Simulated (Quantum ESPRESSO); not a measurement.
A self-consistent single point of Al₃Sc (P4mm, 4 atoms in the cell) with Quantum ESPRESSO.

Computed with PBE, PseudoDojo standard norm-conserving (PBE) pseudopotentials (plane waves; Quantum ESPRESSO).

```yaml
crystal:
  lattice:
    - [4.08770, 0.00000, 0.00000]
    - [0.00000, 4.08770, 0.00000]
    - [0.00000, 0.00000, 4.08770]
  atoms:
    - { symbol: Sc, position: [0.00000, 0.00000, 0.01223] }
    - { symbol: Al, position: [0.00000, 0.50000, 0.50000] }
    - { symbol: Al, position: [0.50000, 0.00000, 0.50000] }
    - { symbol: Al, position: [0.50000, 0.50000, 0.00000] }
```

Reference input (self-consistent single point, DFT, PBE, plane waves, PseudoDojo standard norm-conserving (PBE) pseudopotentials): ecutwfc = 80 Ry; occupations = smearing; smearing = fermi-dirac; degauss = 0.0073499 Ry; potentials = {Sc: Sc.upf, Al: Al.upf}; K_POINTS = automatic 5 5 5 0 0 0; conv_thr = 1e-10 Ry. This run's input differs from it in these lines:

```diff
@@ -16,4 +16,4 @@
   occupations = 'smearing'
-  smearing = 'fermi-dirac'
-  degauss = 0.0073499
+  smearing = 'methfessel-paxton'
+  degauss = 0.000734986
 /
@@ -31,3 +31,3 @@
 K_POINTS {automatic}
-5 5 5  0 0 0
+8 8 8  0 0 0
```

The program printed (abridged):

```
     Self-consistent Calculation

     iteration #  1     ecut=    80.00 Ry     beta= 0.70

     Threshold (ethr) on eigenvalues was too large:
     Diagonalizing with lowered threshold

     total energy              =    -110.81509210 Ry
     estimated scf accuracy    <       0.04427063 Ry

     iteration #  2     ecut=    80.00 Ry     beta= 0.70

     total energy              =    -110.81795662 Ry
     estimated scf accuracy    <       0.04016180 Ry

     iteration #  3     ecut=    80.00 Ry     beta= 0.70

     total energy              =    -110.82666910 Ry
     estimated scf accuracy    <       0.00084283 Ry

   [... 8 blocks of this kind left out ...]

     iteration # 12     ecut=    80.00 Ry     beta= 0.70

     total energy              =    -110.82727985 Ry
     estimated scf accuracy    <          4.4E-10 Ry

     iteration # 13     ecut=    80.00 Ry     beta= 0.70
     End of self-consistent calculation

     the Fermi energy is     9.2442 ev

!    total energy              =    -110.82727985 Ry
     estimated scf accuracy    <          1.2E-11 Ry
     smearing contrib. (-TS)   =      -0.00000489 Ry
     internal energy E=F+TS    =    -110.82727496 Ry

     convergence has been achieved in  13 iterations

     Forces acting on atoms (cartesian axes, Ry/au):

     atom    1 type  1   force =     0.00000000    0.00000000   -0.01901012
     atom    2 type  2   force =     0.00000000    0.00000000    0.00848431
     atom    3 type  2   force =     0.00000000    0.00000000    0.00848431
     atom    4 type  2   force =     0.00000000    0.00000000    0.00204150

     Total force =     0.022573     Total SCF correction =     0.000001

          total   stress  (Ry/bohr**3)                   (kbar)     P=       10.03
   0.00006774   0.00000000   0.00000000            9.96        0.00        0.00
   0.00000000   0.00006774   0.00000000            0.00        9.96        0.00
   0.00000000   0.00000000   0.00006902            0.00        0.00       10.15

   JOB DONE.
```

The run converged in 13 iterations. Against the reference run the free energy goes up by 9.1 meV/atom, the pressure moves little (1.01 to 1.00 GPa) and the largest force moves little (0.493 to 0.489 eV/Å).

The starting cell has typed, rounded lattice constants, without a prior relaxation at this level. Its lattice was rescaled by up to half a per cent. One atom was moved a little off its site on purpose.

Cost on one core of a shared machine: roughly 3 min.
